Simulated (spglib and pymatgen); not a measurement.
**CuI: a form to analyse**

The cell below is in an arbitrary setting: basis, origin, orientation and order of atoms are not standard.

```yaml
crystal:
  lattice:
    - [3.73317, -3.71108, -4.30700]
    - [-3.73317, 3.71108, -4.30700]
    - [3.73317, 3.71108, 0.00000]
  atoms:
    - { symbol: Cu, position: [0.81948, 0.45651, 0.82428] }
    - { symbol: Cu, position: [0.14904, 0.62695, 0.66516] }
    - { symbol: Cu, position: [0.64904, 0.12695, 0.66516] }
    - { symbol: Cu, position: [0.31948, 0.95651, 0.82428] }
    - { symbol: I, position: [0.47424, 0.30175, 0.01476] }
    - { symbol: I, position: [0.49428, 0.78171, 0.47468] }
    - { symbol: I, position: [0.97424, 0.80175, 0.01476] }
    - { symbol: I, position: [0.99428, 0.28171, 0.47468] }
```

Question: Determine the space group and list the independent atoms.

Answer: Orthorhombic, point group mmm, Pearson symbol oS8; the primitive cell holds 4 atoms. Sites, in one of the equivalent choices of origin:

Space group Cmcm (No. 63); a = 7.466 Å, b = 7.422 Å, c = 4.307 Å, α = 90.00°, β = 90.00°, γ = 90.00°

```csv
atom,site,symmetry,x,y,z
Cu,4c,m2m,0.0000,0.4204,0.2500
I,4c,m2m,0.0000,0.2300,0.7500
```

Coordinates from mp-1007922 of the Materials Project (computed, not measured). (spglib and pymatgen; tolerance 0.01 Å.)
